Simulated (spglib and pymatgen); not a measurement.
## Sr(ZnSn)2 structure problem

This cell was written in a non-standard basis with a shifted origin.

```xyz
10
Lattice="0.0000 -4.6180 0.0000 4.4917 -4.6180 11.3300 -0.1512 4.6180 11.3300" Properties=species:S:1:pos:R:3 pbc="T T T"
Sn     2.1628    -0.2377    14.3501
Sn     4.1500    -2.5467    17.2895
Sn     2.0934    -2.5467    10.1515
Sn     4.2193    -0.2377    21.4881
Sr     2.0565    -4.8557     7.2388
Sr     4.4075    -7.1647    13.0708
Zn    -0.0301    -0.2377     4.4867
Zn     4.2809    -2.5467    19.9115
Zn     1.8511     2.0713    15.8230
Zn     2.0318    -0.2377    11.7281
```

Find the space group, the conventional cell and the occupied Wyckoff positions.

Monoclinic, point group 2/m, Pearson symbol mP10; the primitive cell holds 10 atoms. Sites, in one of the equivalent choices of origin:

Space group P2₁/m (No. 11); a = 4.6429 Å, b = 4.6180 Å, c = 11.3310 Å, α = γ = 90.00°, β = 90.76°

```
atom  site  symmetry       x       y       z
----  ----  --------  ------  ------  ------
Sr      2e         m  0.7384  0.2500  0.2426
Zn      2e         m  0.2540  0.7500  0.3611
Zn      2e         m  0.7189  0.7500  0.0003
Sn      2e         m  0.2182  0.7500  0.1297
Sn      2e         m  0.2452  0.2500  0.5003
```

Coordinates from mp-1080049 of the Materials Project (computed, not measured). By spglib and pymatgen, symprec 0.01 Å.
